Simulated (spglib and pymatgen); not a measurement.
BaAs$_{3}$: monoclinic, a = 10.2457 Å, b = 7.8496 Å, c = 6.1229 Å, α = 90.00°, β = 113.32°, γ = 90.00°.

**Question.** Give the spacings of the planes (-1 2 1) and (320) and the angle between them.

**Answer.** d(-1 2 1) = 3.281 Å, d(320) = 2.450 Å, angle between normals 64.5°; both lie in the zone [-2 3 -8].

**Question.** Give the spacings of the planes (-1 2 3) and (110) and the angle between them.

**Answer.** d(-1 2 3) = 1.779 Å, d(110) = 6.027 Å, angle between normals 62.1°; both lie in the zone [-1 1 -1].

**Question.** Compute d for (-2 2 3) and (1 3 -1) and their interplanar angle.

**Answer.** d(-2 2 3) = 1.811 Å, d(1 3 -1) = 2.397 Å, angle between normals 85.7°; both lie in the zone [-11 1 -8].

The structure is the DFT-relaxed one (GGA, GGA+U or r2SCAN) of Materials Project entry mp-15325. By spglib and pymatgen, symprec 0.01 Å.
